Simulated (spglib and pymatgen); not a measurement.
```cif
data_Be4Br80Rb32Zr24
_chemical_formula_sum 'Rb32 Zr24 Be4 Br80'
_space_group_name_H-M_alt 'Fm-3m'
_space_group_IT_number 225
_space_group_name_Hall '-F 4 2 3'
_cell_length_a 17.04871
_cell_length_b 17.04871
_cell_length_c 17.04871
_cell_angle_alpha 90.000
_cell_angle_beta 90.000
_cell_angle_gamma 90.000
loop_
_atom_site_label
_atom_site_type_symbol
_atom_site_symmetry_multiplicity
_atom_site_Wyckoff_symbol
_atom_site_fract_x
_atom_site_fract_y
_atom_site_fract_z
_atom_site_occupancy
Rb1 Rb 32 f 0.36069 0.36069 0.36069 1
Zr1 Zr 24 e 0.00000 0.00000 0.14069 1
Be1 Be 4 a 0.00000 0.00000 0.00000 1
Br1 Br 48 h 0.00000 0.16029 0.16029 1
Br2 Br 24 e 0.00000 0.00000 0.31219 1
Br3 Br 8 c 0.25000 0.25000 0.25000 1
```

Question: Decompose the zone-centre vibrations into irreducible representations and say which are IR or Raman active.

Answer: Point group m-3m, 35 atoms in the primitive cell, 105 modes. Γ = 4A1g + A2g + 5Eg + 5T1g + 7T2g + 2A2u + 2Eu + 11T1u + 5T2u. Acoustic: T1u. IR active: 10T1u. Raman active: 4A1g + 5Eg + 7T2g. Silent: A2g + 5T1g + 2A2u + 2Eu + 5T2u. (Labels as in phonopy's character tables, standard setting.)

Question: State what symmetry allows for the dielectric, piezoelectric and elastic tensors.

Answer: 
- Point group: m-3m
- Centre of inversion: yes
- Chiral (Sohncke) group: no
- Spontaneous polarisation: forbidden
- Dielectric tensor: 1 independent; non-zero ε11, ε22, ε33
- Piezoelectric tensor: all zero
- Elastic tensor: 3 independent; non-zero C11, C12, C13, C22, C23, C33, C44, C55, C66

(Cartesian frame: a along x, b in the xy plane; Voigt indices.)

The structure is the DFT-relaxed one (GGA, GGA+U or r2SCAN) of Materials Project entry mp-1209491. Analysis: spglib and pymatgen, 0.01 Å.
